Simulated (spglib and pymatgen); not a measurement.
```cif
data_EuPb
_chemical_formula_sum 'Eu1 Pb1'
_space_group_name_H-M_alt 'P4/mmm'
_space_group_IT_number 123
_space_group_name_Hall '-P 4 2'
_cell_length_a 4.08979
_cell_length_b 4.08979
_cell_length_c 3.85693
_cell_angle_alpha 90.000
_cell_angle_beta 90.000
_cell_angle_gamma 90.000
loop_
_atom_site_label
_atom_site_type_symbol
_atom_site_symmetry_multiplicity
_atom_site_Wyckoff_symbol
_atom_site_fract_x
_atom_site_fract_y
_atom_site_fract_z
_atom_site_occupancy
Eu1 Eu 1 a 0.00000 0.00000 0.00000 1
Pb1 Pb 1 d 0.50000 0.50000 0.50000 1
```

Q: Describe the stacking of atomic layers parallel to (001) and the surface mesh of an ideal cut.

A: Surface mesh 4.090 Å × 4.090 Å, angle 90.0°, area 16.73 Å². The stacking repeats (up to a lateral shift) every 3.857 Å. Layers (atoms within 0.1 Å grouped), per mesh:

```tsv
layer	height (Å)	atoms	gap to next (Å)
1	0.00	Pb	1.93
2	1.93	Eu	1.93
```

Structure: Materials Project mp-20394, relaxed with DFT. Analysis: spglib and pymatgen, 0.01 Å.
